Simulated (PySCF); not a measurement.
Gas-phase reaction: CHF2 + C4H10 (n-butane) → CH3CHF2 + C3H7 (i-propyl)

Computed with PySCF and rigid-rotor harmonic-oscillator thermochemistry at 1 bar. S°(298 K) at PBE0/def2-TZVP differs from the NASA 1993 table for C4H10 (n-butane) (-9 J/mol/K); whether the harmonic model or the table's entry is off was not settled. † marks an energy on the PBE0/def2-TZVP geometry and frequencies; other levels use their own. MP2 and CCSD(T) freeze the core. 6-31G* has spherical d functions here. Open shells (unrestricted): CHF2 (multiplicity 2), C3H7 (i-propyl) (multiplicity 2); the rest are closed-shell singlets. B3LYP is the form with VWN-RPA correlation. CHF2: computed as isolated molecules; such fragments, hydroxides, amides, oligomers or adducts are transient or little studied in the gas. MP2 isn't extrapolated to the basis-set limit; its ΔH°(298 K) is -34.2 kJ in def2-SVP and -37.5 kJ in def2-TZVPP. CCSD(T) isn't extrapolated to the basis-set limit. The harmonic model lacks anharmonicity and excited electronic states, which grow with temperature; levels with a mode under 35 cm⁻¹ are left out. Internal rotation in C4H10 (n-butane), CH3CHF2, C3H7 (i-propyl) is treated as a harmonic vibration of one conformer, which makes the entropy rough.

ΔH° and ΔS° at 298 K: B3LYP/6-31G* -48 kJ, 17 J/K; CCSD(T)/def2-SVP† -39 kJ, 19 J/K; HF/6-31G* -55 kJ, 15 J/K; M06-2X/def2-TZVP† -45 kJ, 19 J/K; MP2/def2-SVP† -34 kJ, 19 J/K.

Question: With the heat capacities included, give log10 K (1 bar) at 600, 800, 1000, 1800, 2000 K from B3LYP/6-31G*, CCSD(T)/def2-SVP†, HF/6-31G*, M06-2X/def2-TZVP†, MP2/def2-SVP†.

Answer: 
| T (K) | B3LYP/6-31G* | CCSD(T)/def2-SVP† | HF/6-31G* | M06-2X/def2-TZVP† | MP2/def2-SVP† |
|---|---|---|---|---|---|
| 600 | 5.1 | 4.4 | 5.6 | 5.0 | 4.0 |
| 800 | 4.1 | 3.6 | 4.5 | 4.1 | 3.3 |
| 1000 | 3.5 | 3.2 | 3.8 | 3.5 | 2.9 |
| 1800 | 2.5 | 2.4 | 2.6 | 2.5 | 2.2 |
| 2000 | 2.4 | 2.3 | 2.4 | 2.4 | 2.1 |
